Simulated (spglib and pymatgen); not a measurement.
# PrP₃H₆O₁₂ in P-6

Space group P-6 (No. 174); a = b = 6.8743 Å, c = 6.1251 Å, α = β = 90.00°, γ = 120.00°

```csv
atom,site,symmetry,x,y,z
Pr,1a,-6..,0.0000,0.0000,0.0000
H,6l,1,0.0570,0.4894,0.1259
P,3k,m..,0.3885,0.2705,0.5000
O,3k,m..,0.4848,0.0987,0.5000
O,3j,m..,0.0613,0.4044,0.0000
O,6l,1,0.2710,0.2494,0.2881
```

State what symmetry allows for the dielectric, piezoelectric and elastic tensors.


```
Property                                                                               Result
------------------------  -------------------------------------------------------------------
Point group                                                                                -6
Centre of inversion                                                                        no
Chiral (Sohncke) group                                                                     no
Spontaneous polarisation                                                            forbidden
Dielectric tensor                                       2 independent; non-zero ε11, ε22, ε33
Piezoelectric tensor                     2 independent; non-zero d11, d12, d16, d21, d22, d26
Elastic tensor            5 independent; non-zero C11, C12, C13, C22, C23, C33, C44, C55, C66
```

(Cartesian frame: a along x, b in the xy plane; Voigt indices.)

Coordinates from mp-556063 of the Materials Project (computed, not measured). Analysis: spglib and pymatgen, 0.01 Å.
